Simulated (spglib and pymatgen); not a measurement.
**KPrTe₄: one structure**

```yaml
crystal:
  lattice:
    - [6.98899, 0.00000, 0.00000]
    - [0.00000, 6.98899, 0.00000]
    - [0.00000, 0.00000, 8.85584]
  atoms:
    - { symbol: K, position: [0.50000, 0.50000, 0.00000] }
    - { symbol: K, position: [0.00000, 0.00000, 0.00000] }
    - { symbol: Pr, position: [0.50000, 0.50000, 0.50000] }
    - { symbol: Pr, position: [0.00000, 0.00000, 0.50000] }
    - { symbol: Te, position: [0.35834, 0.85834, 0.28264] }
    - { symbol: Te, position: [0.14166, 0.35834, 0.28264] }
    - { symbol: Te, position: [0.64166, 0.14166, 0.28264] }
    - { symbol: Te, position: [0.85834, 0.64166, 0.28264] }
    - { symbol: Te, position: [0.35834, 0.14166, 0.71736] }
    - { symbol: Te, position: [0.14166, 0.64166, 0.71736] }
    - { symbol: Te, position: [0.64166, 0.85834, 0.71736] }
    - { symbol: Te, position: [0.85834, 0.35834, 0.71736] }
```

Give the reciprocal lattice vectors (with 2π) and the volume of the Brillouin zone.

rows in 1/Å:
```
0.8990  0.0000  0.0000
0.0000  0.8990  0.0000
0.0000  0.0000  0.7095
```

Zone volume 0.5734 Å⁻³.

How many irreducible k-points remain of a Γ-centred 6×6×6 mesh, with time reversal?

40 of 216.

Coordinates from mp-11132 of the Materials Project (computed, not measured). (spglib and pymatgen; tolerance 0.01 Å.)
